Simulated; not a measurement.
## Parameter sweep on Be₃Cd (P1, 8 atoms in the cell)

```
Be3Cd
1.0
    5.21979     0.00000     0.00000
   -2.60990     4.52047     0.00000
    0.00000     0.00000     4.18668
Be Cd
6 2
Direct
  0.84094   0.68709   0.26117
  0.16040   0.83001   0.75749
  0.31948   0.16238   0.25171
  0.16700   0.32085   0.74804
  0.84178   0.15421   0.24085
  0.68000   0.85165   0.74006
  0.33129   0.65824   0.24568
  0.65911   0.33557   0.75499
```

Base run A: LDA (PW92), default PAW files made with PBE, self-consistent single point.

Its settings: kpoints.mp_grid.grid = 6 6 7; kpoints.mp_grid.shift = 0.5 0.5 0.5; hamiltonian.xc = lda; hamiltonian.pseudopotentials = {kind: paw} (the program's default PAW files); scf.occupations.method = cold; scf.occupations.width = 0.1 eV.

The starting cell was generated: these elements placed on a structure prototype, without a prior relaxation; it need not be a known phase or ordering of this composition. Its atoms were displaced at random. In the base run, with a pressure of about -12 GPa the cell is away from its equilibrium volume at this level. The program's pressure includes its estimate of the finite-basis (Pulay) stress.

ΔF is the free energy per atom less that of run A. 

```tsv
run	scf.occupations.method, scf.occupations.width	ΔF (meV/atom)	pressure (GPa)	largest force (eV/Å)	TS (meV/atom)
A	cold, 0.1 eV	0.00	-12.27	0.578	0.2
B	gaussian, 0.1 eV	-0.55	-12.27	0.578	0.9
C	gaussian, 0.3 eV	-3.7	-12.16	0.577	6.8
D	fermi_dirac, 0.05 eV	-0.81	-12.27	0.577	1.4
E	fermi_dirac, 0.2 eV	-10.3	-11.95	0.583	20.7
F	methfessel_paxton, 0.05 eV	-0.01	-12.27	0.578	0.0
G	methfessel_paxton, 0.2 eV	-0.19	-12.30	0.577	0.1
H	cold, 0.05 eV	0.01	-12.27	0.578	-0.1
I	tetrahedron, default	-0.07	-12.32	0.576	0.0
```

Run E against A: The free energy drops by 10.3 meV/atom, the pressure goes from -12.27 to -11.95 GPa and the largest force moves little (0.578 to 0.583 eV/Å).

Run B against A: The free energy is nearly the same (within 1 meV/atom), the pressure stays at -12.27 GPa and the largest force stays at 0.578 eV/Å.

Keys are those of the program.
